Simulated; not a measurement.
# Habitual settings against a tight run: CuSe2 (P1, 6 atoms in the cell)

Self-consistent single point.

```
CELL_PARAMETERS angstrom
      5.02627     0.00000     0.00000
      0.00000     6.16427     0.00000
      0.00000     0.00000     3.78077
ATOMIC_POSITIONS crystal
  Cu 0.01379 0.99883 0.97532
  Cu 0.52562 0.50366 0.48089
  Se 0.16104 0.38746 0.98832
  Se 0.81130 0.63398 0.03296
  Se 0.69011 0.10360 0.49356
  Se 0.29815 0.87247 0.52894
```

Level of theory: PBEsol, PAW files made with PBE (plane waves).

Base settings: basis.ecutwfc = 420 eV; kpoints.mp_grid.grid = 5 4 6; hamiltonian.xc = pbesol; hamiltonian.pseudopotentials = {kind: paw} (the program's default PAW files); scf.occupations.method = cold; scf.occupations.width = 0.1 eV.

Tight run (finer mesh or higher cutoff; not a proven limit): basis.ecutwfc: 420 eV → 590 eV; kpoints.mp_grid.grid: 5 4 6 → 7 6 9; scf.convergence.dr2_threshold: default (1e-07 eV) → 1e-09 eV. It gave Fermi level (on the code's own zero) 10.19 eV; pressure -1.80 GPa; largest force (vector length) 1.163 eV/Å.

Quick runs, as changes from the base:
- A: the base itself
- B: basis.ecutwfc: 420 eV → 250 eV; kpoints.mp_grid.grid: 5 4 6 → 3 3 3; scf.occupations.width: 0.1 eV → 0.136 eV
- C: basis.ecutwfc: 420 eV → 250 eV; kpoints.mp_grid.grid: 5 4 6 → 1 1 1; hamiltonian.xc: pbesol → lda; scf.occupations.method: cold → methfessel_paxton; scf.occupations.width: 0.1 eV → 0.5 eV; kpoints.mp_grid.shift: default → 0.5 0.5 0.5 [LDA (PW92)]
- D: kpoints.mp_grid.grid: 5 4 6 → 4 4 4; hamiltonian.xc: pbesol → lda; scf.occupations.method: cold → gaussian; scf.occupations.width: 0.1 eV → 0.5 eV [LDA (PW92)]
- E: basis.ecutwfc: 420 eV → 210 eV; kpoints.mp_grid.grid: 5 4 6 → 2 2 2; scf.convergence.dr2_threshold: default (1e-07 eV) → 0.001 eV

Energies are extrapolated to zero smearing width, which holds to low order in the width alone.

Dashes: time of B, C, E, under 30 s; energy of C, D, another energy zero.

† marks runs with another functional, U, potentials or spin treatment: their distance from the tight run is not a convergence error alone.

The count of work is k-points × plane waves × bands × iterations; it is no time. Core times come from one kind of shared machine and are given to one figure; runs under 30 s give none.

Pressures in the table are the program's without its Pulay estimate, at a fixed set of plane waves; the tight run's value above holds the estimate.

The starting cell comes from a database of computed structures (which also holds hypothetical and non-ambient phases and stackings), without a prior relaxation at this level. Its atoms were displaced at random from the sites of space group no. 58. Spin polarisation is off. In the base run, forces exceed 1 eV/Å. The run gives no clean gap (levels at the Fermi energy touch, overlap or are partly filled at this smearing), which alone does not show that the compound is a metal.

```tsv
run	energy less tight (meV/atom)	pressure less tight (GPa)	largest miss in a force vector (eV/Å)	count of work / tight	core time / tight (rough)
A	4.9	-0.01	0.048	0.15	0.2
B	768.8	-44.11	0.178	0.012	–
C†	–	-51.31	1.151	0.0011	–
D†	–	-2.26	0.155	0.088	0.10
E	3848.9	-157.34	0.636	0.0037	–
```

Among the runs at the tight run's level, the energy misses run from 4.9 to 3848.9 meV/atom.

Left out of this page: 1 run of the series outside the window shown, repeating another row's setting, or not comparable.

Keys are those of the program.
